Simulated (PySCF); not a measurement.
Al2Cl2H4, neutral, multiplicity 1. Atoms are numbered in the order given.

```xyz
8

Al     0.0000     0.0000     1.6427
Al     0.0000     0.0000    -1.6427
Cl     0.0000     1.6366     0.0000
H     -1.4169     0.0000     2.3333
H      1.4169     0.0000     2.3333
Cl     0.0000    -1.6366     0.0000
H     -1.4169     0.0000    -2.3333
H      1.4169     0.0000    -2.3333
```
Charge 0, spin multiplicity 1.

The structure is a stationary point at PBE0-D3(BJ)/def2-SVP. The isomer is the one that the SMILES or the coordinates give; other isomers of the formula were not compared.

All values below come from PBE/def2-TZVP (PySCF).

Atomic charges (e):

```
atom    IAO  Mulliken
----  -----  --------
Al1    0.62      0.35
Al2    0.62      0.35
Cl3   -0.25     -0.18
H4    -0.19     -0.09
H5    -0.19     -0.09
Cl6   -0.25     -0.18
H7    -0.19     -0.09
H8    -0.19     -0.09
```
